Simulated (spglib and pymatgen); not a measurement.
La(BOs)₄: one structure

Space group P4₂/n, origin choice 1 (No. 86); a = b = 7.6579 Å, c = 4.0072 Å, α = β = γ = 90.00°

| atom | site | symmetry | x | y | z |
|---|---|---|---|---|---|
| La | 2a | -4.. | 0.0000 | 0.0000 | 0.0000 |
| B | 8g | 1 | 0.3350 | 0.2176 | 0.1103 |
| Os | 8g | 1 | 0.6065 | 0.1455 | 0.1104 |

Question: Compute the powder pattern for Co Kα radiation (λ = 1.79026 Å).

Answer: Simulated powder pattern, Co Kα, λ = 1.79026 Å (kinematic, ideal powder, no thermal factors, no anomalous dispersion; the 30 strongest lines at most, above 1 %, up to 2θ = 90°):

```tsv
2θ (°)	I/Imax (%)	hkl
19.03	40	(110)
27.04	3.3	(200)
29.21	3.6	(101)
32.27	21	(111)
37.73	4.3	(201)
38.61	1.5	(220)
40.22	100	(121)+(211)
43.39	58	(310)+(130)
47.03	32	(221)
51.18	18	(131)+(311)
53.07	2.2	(002)
55.01	29	(102)
55.75	14	(400)
56.98	26	(321)+(231)
59.46	1.3	(330)
63.03	9.6	(240)+(420)
64.17	3.8	(141)+(411)
65.90	1.8	(331)
69.21	15	(302)
70.88	4.1	(312)+(132)
73.17	8.8	(510)+(150)
75.78	2.7	(322)+(232)
77.46	12	(501)+(431)
79.06	3.7	(151)+(511)
82.17	19	(412)+(142)
82.79	8.8	(440)
83.82	8.0	(251)+(521)
85.93	4.5	(350)+(530)
86.89	1.3	(242)+(422)
87.30	3.0	(113)
```

Coordinates from mp-1188221 of the Materials Project (computed, not measured). (spglib and pymatgen; tolerance 0.01 Å.)
